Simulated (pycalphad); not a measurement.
All values are pycalphad results on the COST 507 light-alloy database (1999) (1 atm), not direct measurements. These are 1990s assessments: newer ones move some temperatures and phases. Phase fractions are per mole of atoms. Kinetics are ignored, which matters at the lower temperatures.

**Question.** Give the equilibrium state of Cu-0.64Fe (at.%) at 700 K.

**Answer.** 
```
T = 700.00 K, P = 101325 Pa, N = 1 mol of atoms
G = -28164 J/mol, H = 10494 J/mol, S = 55.23 J/(mol K)  (SER reference)
chemical potentials (J/mol): Cu -28188, Fe -24468
phase             fraction      x(Cu)      x(Fe)
FCC_A1              0.9938     0.9998   0.000206
BCC_A2              0.0062   0.000334     0.9997
```

FCC_A1 is fcc; BCC_A2 is bcc.
